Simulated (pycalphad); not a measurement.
CALPHAD calculation (pycalphad, COST 507 light-alloy database (1999)), 1 atm. The data set is of 1999 and partly superseded. Phase fractions are per mole of atoms. Kinetics are ignored, which matters at the lower temperatures.

Q: Give the equilibrium state of Zr-0.05028V (wt.%) at 520 K.

A: 
```
T = 520.00 K, P = 101325 Pa, N = 1 mol of atoms
G = -22181 J/mol, H = 6072 J/mol, S = 54.33 J/(mol K)  (SER reference)
chemical potentials (J/mol): Zr -22183, V -19774
phase             fraction      x(Zr)       x(V)
HCP_A3              0.9995     0.9994    0.00055
V2ZR                0.0005     0.3333     0.6667
```

Database names, with the compositions (at.%) that they take in these runs: V2ZR: V 67 Zr 33. HCP_A3 is hcp.
